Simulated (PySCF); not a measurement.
Gas-phase reaction: GaCl₂ + NH ⇌ GaHCl₂ + N

Computed with PySCF and rigid-rotor harmonic-oscillator thermochemistry at 1 bar. † marks an energy on the PBE0/def2-TZVP geometry and frequencies; other levels use their own. 6-31G* has spherical d functions here. Open shells (unrestricted): GaCl₂ (multiplicity 2), NH (multiplicity 3), N (multiplicity 4); the rest are closed-shell singlets. B3LYP is the form with VWN-RPA correlation. Ga: all electrons, no relativistic terms. GaCl₂, GaHCl₂: computed as isolated molecules; such fragments, hydroxides, amides, oligomers or adducts are transient or little studied in the gas. The harmonic model lacks anharmonicity and excited electronic states, which grow with temperature; levels with a mode under 35 cm⁻¹ are left out. Soft modes under 120 cm⁻¹ make the harmonic entropy rough for GaCl₂.

ΔH° and ΔS° at 298 K: B3LYP/6-31G* 30 kJ, -31 J/K; B3LYP/def2-TZVP† 34 kJ, -30 J/K; BLYP/def2-TZVP† 53 kJ, -30 J/K; HF/6-31G* -65 kJ, -30 J/K; PBE/def2-SVP 41 kJ, -31 J/K; PBE0/def2-QZVP† 28 kJ, -30 J/K.

Problem. With the heat capacities included, give log10 K (1 bar) at 500, 1000, 1200, 1800, 2500 K from B3LYP/6-31G*, B3LYP/def2-TZVP†, BLYP/def2-TZVP†, HF/6-31G*, PBE/def2-SVP, PBE0/def2-QZVP†.

Solution. 
```csv
T (K),B3LYP/6-31G*,B3LYP/def2-TZVP†,BLYP/def2-TZVP†,HF/6-31G*,PBE/def2-SVP,PBE0/def2-QZVP†
500,-4.7,-5.1,-7.1,5.2,-5.9,-4.5
1000,-3.0,-3.2,-4.2,1.9,-3.6,-2.9
1200,-2.7,-2.9,-3.7,1.4,-3.2,-2.6
1800,-2.2,-2.2,-2.8,0.6,-2.5,-2.1
2500,-1.8,-1.8,-2.2,0.2,-2.0,-1.7
```
